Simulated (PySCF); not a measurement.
Gas-phase reaction: Zn(OH)2 → Zn + H2 + 2 O

Computed with PySCF (xtb for GFN2) and rigid-rotor harmonic-oscillator thermochemistry at 1 bar. † marks an energy on the PBE0/def2-TZVP geometry and frequencies; other levels use their own. CCSD(T) freezes the core. 6-31G* has spherical d functions here. Open shells (unrestricted): O (multiplicity 3, electronic degeneracy 9); the rest are closed-shell singlets. GFN2 has no spin-polarisation term. Spin-orbit splitting is ignored; it lowers the true energy and changes the entropy of O. B3LYP is the form with VWN-RPA correlation. Zn: all electrons, no relativistic terms. No R ln 2 is added for the mirror-image form of Zn(OH)2. Zn(OH)2: computed as isolated molecules; such fragments, hydroxides, amides, oligomers or adducts are transient or little studied in the gas. CCSD(T) isn't extrapolated to the basis-set limit; its ΔH°(298 K) is 887.4 kJ in def2-SVP and 974.2 kJ in def2-TZVPP. The harmonic model lacks anharmonicity and excited electronic states, which grow with temperature; levels with a mode under 35 cm⁻¹ are left out. Warning, point group unlike the PBE0 one: Zn(OH)2 (GFN2-xTB).

```tsv
level	ΔE electronic, kJ	ΔH°(298 K), kJ	ΔS°(298 K), J/K	ΔG°(800 K), kJ
B3LYP/def2-TZVP†	988	958	329	691
BLYP/def2-TZVP†	1009	979	329	712
CCSD(T)/def2-SVP†	917	887	329	620
CCSD(T)/def2-TZVPP†	1004	974	329	707
GFN2-xTB	1676	1648	321	1388
HF/6-31G*	583	552	327	287
M06-2X/def2-TZVP†	1031	1001	329	734
PBE0/def2-QZVP†	1042	1012	329	745
```
ΔH° is lowest at HF/6-31G* and highest at GFN2-xTB. No reference value is set beside these.
